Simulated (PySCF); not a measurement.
Gas-phase reaction: MgH₂ + Mg → 2 MgH

Energies from PySCF, thermal terms from the rigid-rotor harmonic-oscillator model, ideal gas at 1 bar. † marks an energy on the PBE0/def2-TZVP geometry and frequencies; other levels use their own. MP2 freezes the core. Open shells (unrestricted): MgH (multiplicity 2); the rest are closed-shell singlets. B3LYP is the form with VWN-RPA correlation. For Mg the outer core is correlated in a valence basis, which is rough. MgH₂: computed as isolated molecules; such fragments, hydroxides, amides, oligomers or adducts are transient or little studied in the gas. MP2 isn't extrapolated to the basis-set limit; its ΔH°(298 K) is 145.1 kJ in def2-SVP and 151.9 kJ in def2-TZVPP. The harmonic model lacks anharmonicity and excited electronic states, which grow with temperature; levels with a mode under 35 cm⁻¹ are left out.

ΔH° and ΔS° at 298 K: B3LYP/def2-TZVP† 158 kJ, 43 J/K; M06-2X/def2-TZVP† 151 kJ, 43 J/K; MP2/def2-TZVPP† 152 kJ, 43 J/K; PBE/def2-SVP 146 kJ, 44 J/K; PBE/def2-TZVP† 144 kJ, 43 J/K.

Task: With the heat capacities included, give log10 K (1 bar) at 600, 1000, 1200, 1400, 1600 K from B3LYP/def2-TZVP†, M06-2X/def2-TZVP†, MP2/def2-TZVPP†, PBE/def2-SVP, PBE/def2-TZVP†.

Result: 
| T (K) | B3LYP/def2-TZVP† | M06-2X/def2-TZVP† | MP2/def2-TZVPP† | PBE/def2-SVP | PBE/def2-TZVP† |
|---|---|---|---|---|---|
| 600 | -11.5 | -10.9 | -11.0 | -10.5 | -10.4 |
| 1000 | -6.1 | -5.7 | -5.8 | -5.5 | -5.4 |
| 1200 | -4.8 | -4.5 | -4.5 | -4.2 | -4.2 |
| 1400 | -3.8 | -3.6 | -3.6 | -3.3 | -3.3 |
| 1600 | -3.1 | -2.9 | -2.9 | -2.7 | -2.7 |
